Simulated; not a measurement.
Series B-XY, Y = H, computed as singlets and as triplets. Gas-phase values, no solvent. One relaxed conformer stands for each flexible species; it need not be the lowest. Strings in code marks are SMILES.

Quantity: adiabatic spin-state energy, in kJ/mol. The DFT solution of `[BH-]C`, `[BH-]Cl`, `[BH-][AlH2]` and `[BH-][SiH3]` is unstable or spin-contaminated; the geometry comes from it. HF references are unrestricted for open shells and restricted for singlets. The restricted reference of `[BH-]C`, `[BH-]Cl`, `[BH-][SiH3]`, `[BH-]S` and `[BH-][AlH2]` is unstable towards unrestricted orbitals.

A: `[BH-]C`: multiplicity 3 minus multiplicity 1
B: `[BH-]Cl`: multiplicity 3 minus multiplicity 1
C: `[BH-][AlH2]`: multiplicity 3 minus multiplicity 1
D: `[BH-]S`: multiplicity 3 minus multiplicity 1
E: `[BH-]B`: multiplicity 3 minus multiplicity 1
F: `[BH-][SiH3]`: multiplicity 3 minus multiplicity 1

Task: Put the candidates in order of adiabatic spin-state energy, lowest first, for frozen-core CCSD(T)/aug-cc-pVTZ // PBE0-D3(BJ)/def2-TZVPD.

Result: F (-25.05 kJ/mol), C (4.53 kJ/mol), A (24.31 kJ/mol), B (50.0 kJ/mol), D (63.7 kJ/mol), E (75.2 kJ/mol)
